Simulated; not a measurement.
## Converging shifted k-point meshes: KMgH3 (P4mm, 5 atoms in the cell)

```
KMgH3
1.0
    3.96816     0.00000     0.00000
    0.00000     3.96816     0.00000
    0.00000     0.00000     3.96816
K Mg H
1 1 3
Cartesian
  0.00000   0.00000   0.05000
  1.98408   1.98408   1.98408
  1.98408   0.00000   1.98408
  0.00000   1.98408   1.98408
  1.98408   1.98408   0.00000
```

Computed with PBEsol, default PAW files made with PBE (plane waves).

Base settings: basis.ecutwfc = 420 eV; kpoints.mp_grid.grid = 6 6 6; hamiltonian.xc = pbesol; hamiltonian.pseudopotentials = {kind: paw} (the program's default PAW files); scf.occupations.method = fixed.

In this ladder: kpoints.mp_grid.shift = 0.5 0.5 0.5.

Shifted meshes do not hold Γ, so a gap read on them misses any band edge there.

Only quantities that move along the ladder and can be compared are tabulated.

The count of work is k-points × plane waves × bands × iterations; it is no time. 

The starting cell comes from a database of computed structures (which also holds hypothetical and non-ambient phases and stackings), without a prior relaxation at this level. Its lattice was rescaled by up to half a per cent. One atom was moved a little off its site on purpose. The program's pressure includes its estimate of the finite-basis (Pulay) stress.

| kpoints.mp_grid.grid | free energy less the last step's (meV/atom) | pressure (GPa) | gap on the mesh (eV) | count of work / last |
|---|---|---|---|---|
| 2 2 2 | 20.57 | 0.50 | 5.046 | 0.0025 |
| 3 3 3 | 2.22 | 0.27 | 3.163 | 0.015 |
| 4 4 4 | 0.08 | 0.25 | 3.812 | 0.015 |
| 5 5 5 | 0.01 | 0.26 | 2.721 | 0.044 |
| 6 6 6 | -0.01 | 0.26 | 3.146 | 0.044 |
| 7 7 7 | 0.00 | 0.26 | 2.567 | 0.099 |
| 8 8 8 | 0.01 | 0.26 | 2.840 | 0.099 |
| 9 9 9 | 0.00 | 0.26 | 2.498 | 0.19 |
| 10 10 10 | 0.00 | 0.26 | 2.684 | 0.19 |
| 11 11 11 | 0.00 | 0.26 | 2.461 | 0.31 |
| 12 12 12 | 0.00 | 0.26 | 2.596 | 0.31 |
| 13 13 13 | 0.00 | 0.26 | 2.440 | 0.48 |
| 15 15 15 | 0.00 | 0.26 | 2.426 | 0.71 |
| 16 16 16 | 0.00 | 0.26 | 2.505 | 0.71 |
| 18 18 18 | 0.00 | 0.26 | 2.480 | 1.0 |

Coarsest kpoints.mp_grid.grid that holds the free energy within 2 meV/atom of the last step, with all finer ones: 4 4 4, at 0.015 of the last step's count of work; the step before is off by 2.2 meV/atom.

Coarsest kpoints.mp_grid.grid that holds the pressure within 0.2 GPa of the last step, with all finer ones: 3 3 3, at 0.015 of the last step's count of work; the step before is off by 0.25 GPa.

The gap on the mesh jumps up and down from mesh to mesh; it is no smooth measure of convergence.

Keys are those of the program.
